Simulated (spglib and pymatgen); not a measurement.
Space group R-3, hexagonal axes (No. 148); a = b = 6.761 Å, c = 15.677 Å, α = β = 90.00°, γ = 120.00°

```
atom  site  symmetry       x       y       z
----  ----  --------  ------  ------  ------
Rb      6c        3.  0.0000  0.0000  0.1245
Sn      6c        3.  0.0000  0.0000  0.3625
F      18f         1  0.2503  0.0264  0.2769
```

All Rb atoms are moved by 0.15 Å along [010], the rest is kept.

What space group results, and how do the sites split?

Triclinic, point group 1 (order 1, from 6), Pearson symbol aP10. (No energy is implied.) Sites in one of the equivalent settings:

Space group P1 (No. 1); a = 6.523 Å, b = 6.523 Å, c = 6.523 Å, α = 62.43°, β = 62.43°, γ = 62.43°

```tsv
atom	site	symmetry	x	y	z
Rb	1a	1	0.8533	0.8755	0.8977
Rb	1a	1	0.1023	0.1245	0.1467
Sn	1a	1	0.6375	0.6375	0.6375
Sn	1a	1	0.3625	0.3625	0.3625
F	1a	1	0.7495	0.9469	0.4729
F	1a	1	0.2505	0.0530	0.5271
F	1a	1	0.9470	0.4729	0.7495
F	1a	1	0.0531	0.5271	0.2505
F	1a	1	0.4729	0.7495	0.9470
F	1a	1	0.5271	0.2505	0.0530
```

Structure: Materials Project mp-998620, relaxed with DFT. Worked out with spglib and pymatgen to 0.01 Å.
